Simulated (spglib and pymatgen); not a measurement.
Space group Fm-3m (No. 225); a = b = c = 8.4427 Å, α = β = γ = 90.00°

```tsv
atom	site	symmetry	x	y	z
Rb	8c	-43m	0.2500	0.2500	0.2500
Ge	4a	m-3m	0.0000	0.0000	0.0000
F	24e	4m.m	0.0000	0.0000	0.2146
```

Task: Which reflections appear in the electron diffraction pattern down [101]?

Result: one of each Friedel pair, out to 0.67 1/Å (kinematic intensities, thin crystal, no double diffraction; above 0.5 % of the strongest):

```csv
hkl,g (1/Å),d (Å),I (%)
1 1 -1,0.205,4.874,20
1 -1 -1,0.205,4.874,20
020,0.237,4.221,5.6
2 0 -2,0.335,2.985,50
1 3 -1,0.393,2.546,3.7
1 -3 -1,0.393,2.546,3.7
2 2 -2,0.410,2.437,50
2 -2 -2,0.410,2.437,50
040,0.474,2.111,100
2 4 -2,0.580,1.723,14
2 -4 -2,0.580,1.723,14
3 3 -3,0.615,1.625,0.5
3 -3 -3,0.615,1.625,0.5
1 5 -1,0.615,1.625,8.9
1 -5 -1,0.615,1.625,8.9
4 0 -4,0.670,1.492,47
```

Coordinates from mp-8812 of the Materials Project (computed, not measured). Analysis: spglib and pymatgen, 0.01 Å.
